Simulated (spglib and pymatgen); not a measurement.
# ErBe₁₃ structure problem

ErBe13: cubic, a = 10.1674 Å, b = 10.1674 Å, c = 10.1674 Å, α = 90.00°, β = 90.00°, γ = 90.00°.

Problem. Give the spacings of the planes (-1 2 3) and (213) and the angle between them.

Solution. d(-1 2 3) = 2.717 Å, d(213) = 2.717 Å, angle between normals 50.0°; both lie in the zone [3 9 -5].

Problem. Compute d for (1 1 -2) and (2 -1 -1) and their interplanar angle.

Solution. d(1 1 -2) = 4.151 Å, d(2 -1 -1) = 4.151 Å, angle between normals 60.0°; both lie in the zone [-1 -1 -1].

Problem. Give the spacings of the planes (110) and (100) and the angle between them.

Solution. d(110) = 7.189 Å, d(100) = 10.167 Å, angle between normals 45.0°; both lie in the zone [0 0 -1].

The structure is the DFT-relaxed one (GGA, GGA+U or r2SCAN) of Materials Project entry mp-1193092. By spglib and pymatgen, symprec 0.01 Å.
